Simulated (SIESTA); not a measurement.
**A series of runs on BaMoO₃ (Pm-3m, 5 atoms in the cell)**

```yaml
crystal:
  lattice:
    - [4.04840, 0.00000, 0.00000]
    - [0.00000, 4.04840, 0.00000]
    - [0.00000, 0.00000, 4.04840]
  atoms:
    - { symbol: Ba, position: [0.50000, 0.50000, 0.50000] }
    - { symbol: Mo, position: [0.00000, 0.00000, 0.00000] }
    - { symbol: O, position: [0.00000, 0.50000, 0.00000] }
    - { symbol: O, position: [0.50000, 0.00000, 0.00000] }
    - { symbol: O, position: [0.00000, 0.00000, 0.50000] }
```

Base run A: SIESTA with GGA PBEsol, numerical atomic orbitals DZP, PseudoDojo PBEsol standard norm-conserving potentials (rewritten from UPF to PSML), self-consistent single point.

Its settings: XC.functional = GGA; XC.authors = PBEsol; potentials = PseudoDojo PBEsol standard; PAO.BasisSize = DZP; PAO.EnergyShift = 0.005 Ry; MeshCutoff = 350 Ry; kgrid.MonkhorstPack = 6 6 6; OccupationFunction = FD; ElectronicTemperature = 50 meV; MaxSCFIterations = 150; SCF.Mixer.Method = Pulay; SCF.Mixer.Weight = 0.1; SCF.Mixer.History = 8; SCF.DM.Tolerance = 1.0E-05.

The starting cell comes from a database of computed structures (which also holds hypothetical and non-ambient phases and stackings), without a prior relaxation at this level. Spin polarisation is off. Values carry the incompleteness of an atom-centred basis.

ΔF is the free energy per atom less that of run A. 

```csv
run,"MaxSCFIterations, SCF.Mixer.Weight",ΔF (meV/atom),pressure (GPa),iterations
A,"150, 0.1",0.00,0.42,13
B,"300, 0.01",0.00,0.42,18
C,"300, 0.02",0.00,0.42,15
D,"300, 0.05",0.00,0.42,14
E,"300, 0.1",0.00,0.42,13
F,"300, 0.2",0.00,0.42,12
G,"300, 0.3",0.00,0.42,10
H,"300, 0.5",0.00,0.42,11
```

Runs B, C, D, E, F, G, H gave the same state as A (within 1 meV/atom). The fewest iterations to that state were 10 (G); the most were 18.
